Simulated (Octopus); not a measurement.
SMILES: I
```xyz
2

I      0.0000     0.0000    -0.8107
H      0.0000     0.0000     0.8107
```
The geometry was relaxed with LDA in Octopus (forces under 0.06 eV/Å on a finer grid). It is a stationary point with the symmetry of its GFN2-xTB start, without a frequency check.

Kohn-Sham and Hartree-Fock-type runs in Octopus on one grid (0.17 Å, radius 5 Å; Troullier-Martins for H / PseudoDojo for I, so most functionals run on potentials generated with another). Spin-orbit coupling is left out.

Q: Order these functionals by the depth of the highest occupied level, shallowest first: PW91, EXX-KLI, LB94, BLYP.

A: BLYP (-6.64 eV), PW91 (-6.86 eV), EXX-KLI (-10.31 eV), LB94 (-11.05 eV)
